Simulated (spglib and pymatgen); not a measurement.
# Ca2IrRhO6: one structure

```
CELL_PARAMETERS angstrom
      4.90303    -1.57370     0.00000
      4.90303     1.57370     0.00000
     -0.00748     0.00000     7.31837
ATOMIC_POSITIONS crystal
  Ca 0.24914 0.24914 0.24333
  Ca 0.75086 0.75086 0.75667
  Ir 0.00000 0.00000 0.50000
  Rh 0.00000 0.00000 0.00000
  O  0.92298 0.92298 0.25270
  O  0.07702 0.07702 0.74730
  O  0.62685 0.62685 0.05086
  O  0.37315 0.37315 0.94914
  O  0.62586 0.62586 0.44781
  O  0.37414 0.37414 0.55219
```

Problem. Write the same structure as an XYZ file.

Solution. 
```xyz
10
Lattice="4.9030 -1.5737 0.0000 4.9030 1.5737 0.0000 -0.0075 0.0000 7.3184" Properties=species:S:1:pos:R:3 pbc="T T T"
Ca     2.4413     0.0000     1.7808
Ca     7.3573     0.0000     5.5376
Ir    -0.0037     0.0000     3.6592
Rh     0.0000     0.0000     0.0000
O      9.0489     0.0000     1.8494
O      0.7497     0.0000     5.4690
O      6.1465     0.0000     0.3722
O      3.6520     0.0000     6.9462
O      6.1339     0.0000     3.2772
O      3.6647     0.0000     4.0411
```

Structure: Materials Project mp-1227404, relaxed with DFT. (spglib and pymatgen; tolerance 0.01 Å.)
